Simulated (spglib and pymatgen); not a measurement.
This cell was written in a non-standard basis with a shifted origin.

```cif
data_H12K2O18Se2V2
_chemical_formula_sum 'H12 K2 O18 Se2 V2'
_space_group_name_H-M_alt 'P 1'
_space_group_IT_number 1
_cell_length_a 14.69769
_cell_length_b 10.63858
_cell_length_c 6.46622
_cell_angle_alpha 36.844
_cell_angle_beta 54.602
_cell_angle_gamma 43.629
loop_
_space_group_symop_operation_xyz
  'x, y, z'
loop_
_atom_site_label
_atom_site_type_symbol
_atom_site_fract_x
_atom_site_fract_y
_atom_site_fract_z
_atom_site_occupancy
H1 H 0.32013 0.79541 0.03336 1
H2 H 0.82433 0.68671 0.73746 1
H3 H 0.41193 0.68211 0.50156 1
H4 H 0.09993 0.14701 0.09266 1
H5 H 0.97073 0.14641 0.25136 1
H6 H 0.47073 0.27421 0.15196 1
H7 H 0.41503 0.76101 0.62966 1
H8 H 0.91503 0.77101 0.77366 1
H9 H 0.32433 0.02671 0.66586 1
H10 H 0.59993 0.01521 0.31066 1
H11 H 0.82013 0.92641 0.36996 1
H12 H 0.91193 0.85611 0.90176 1
K1 K 0.52803 0.08601 0.82366 1
K2 K 0.02803 0.22001 0.57966 1
O1 O 0.05753 0.06211 0.31846 1
O2 O 0.46913 0.69161 0.52066 1
O3 O 0.14633 0.71541 0.94936 1
O4 O 0.12363 0.72411 0.36526 1
O5 O 0.81543 0.08201 0.91406 1
O6 O 0.31243 0.89951 0.78746 1
O7 O 0.72953 0.55871 0.38136 1
O8 O 0.62363 0.39071 0.03806 1
O9 O 0.64633 0.35401 0.45396 1
O10 O 0.81243 0.83771 0.61586 1
O11 O 0.34203 0.31001 0.43836 1
O12 O 0.59683 0.78831 0.76536 1
O13 O 0.22953 0.34431 0.02196 1
O14 O 0.09683 0.38011 0.63796 1
O15 O 0.84203 0.36801 0.96496 1
O16 O 0.96913 0.73221 0.88266 1
O17 O 0.55753 0.18491 0.08486 1
O18 O 0.31543 0.64921 0.48926 1
Se1 Se 0.68123 0.48411 0.03686 1
Se2 Se 0.18123 0.51551 0.36646 1
V1 V 0.17743 0.64171 0.70216 1
V2 V 0.67743 0.36551 0.70116 1
```

Problem. Reduce this cell to its standard setting and name the space group.

Solution. Monoclinic, point group 2, Pearson symbol mP36; the primitive cell holds 36 atoms. Sites, in one of the equivalent choices of origin:

Space group P2₁ (No. 4); a = 6.4662 Å, b = 10.1411 Å, c = 6.6999 Å, α = 90.00°, β = 107.79°, γ = 90.00°

```json
[
 {"atom": "K", "site": "2a", "symmetry": "1", "x": "0.3050", "y": "0.1543", "z": "0.8170"},
 {"atom": "V", "site": "2a", "symmetry": "1", "x": "0.6114", "y": "0.0049", "z": "0.3881"},
 {"atom": "H", "site": "2a", "symmetry": "1", "x": "0.2358", "y": "0.7116", "z": "0.3139"},
 {"atom": "H", "site": "2a", "symmetry": "1", "x": "0.8842", "y": "0.3580", "z": "0.0800"},
 {"atom": "H", "site": "2a", "symmetry": "1", "x": "0.0162", "y": "0.3622", "z": "0.3155"},
 {"atom": "H", "site": "2a", "symmetry": "1", "x": "0.6730", "y": "0.2673", "z": "0.2550"},
 {"atom": "H", "site": "2a", "symmetry": "1", "x": "0.2069", "y": "0.5824", "z": "0.1841"},
 {"atom": "H", "site": "2a", "symmetry": "1", "x": "0.4629", "y": "0.2704", "z": "0.3370"},
 {"atom": "Se", "site": "2a", "symmetry": "1", "x": "0.0695", "y": "0.0011", "z": "0.2657"},
 {"atom": "O", "site": "2a", "symmetry": "1", "x": "0.5369", "y": "0.9528", "z": "0.1428"},
 {"atom": "O", "site": "2a", "symmetry": "1", "x": "0.3212", "y": "0.3669", "z": "0.4664"},
 {"atom": "O", "site": "2a", "symmetry": "1", "x": "0.5487", "y": "0.2132", "z": "0.2703"},
 {"atom": "O", "site": "2a", "symmetry": "1", "x": "0.3054", "y": "0.6248", "z": "0.3114"},
 {"atom": "O", "site": "2a", "symmetry": "1", "x": "0.0803", "y": "0.5587", "z": "0.5833"},
 {"atom": "O", "site": "2a", "symmetry": "1", "x": "0.3216", "y": "0.0360", "z": "0.4307"},
 {"atom": "O", "site": "2a", "symmetry": "1", "x": "0.0178", "y": "0.0855", "z": "0.0459"},
 {"atom": "O", "site": "2a", "symmetry": "1", "x": "0.0423", "y": "0.8403", "z": "0.2210"},
 {"atom": "O", "site": "2a", "symmetry": "1", "x": "0.8667", "y": "0.3699", "z": "0.2191"}
]
```

Structure: Materials Project mp-1201848, relaxed with DFT. (spglib and pymatgen; tolerance 0.01 Å.)
